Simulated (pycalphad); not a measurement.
All values are pycalphad results on the COST 507 light-alloy database (1999) (1 atm), not direct measurements. No gas phase is included, though pure Zn would boil below 1177 °C. These are 1990s assessments: newer ones move some temperatures and phases. Kinetics are ignored, which matters at the lower temperatures.

Task: How does the equilibrium phase assembly of Cu-51.81Zn (wt.%) change on cooling from 1177 °C to 77 °C?

Result: 
| T (°C) | phases above | phases below |
|---|---|---|
| 862.9 | LIQUID | BCC_A2 + LIQUID |
| 853.9 | BCC_A2 + LIQUID | BCC_A2 |
| 606.4 | BCC_A2 | BCC_A2 + CUZN_GAMMA |
| 460.8 | BCC_A2 + CUZN_GAMMA | BCC_B2 + CUZN_GAMMA |
| 128.8 | BCC_B2 + CUZN_GAMMA | BCC_B2 |
Changes were sought between steps of 25 K, so a narrower field can be missed.

Database names, with the compositions (at.%) that they take in these runs: CUZN_GAMMA: Zn 56-61 Cu 39-44. BCC_A2 is bcc; BCC_B2 is ordered bcc (B2).
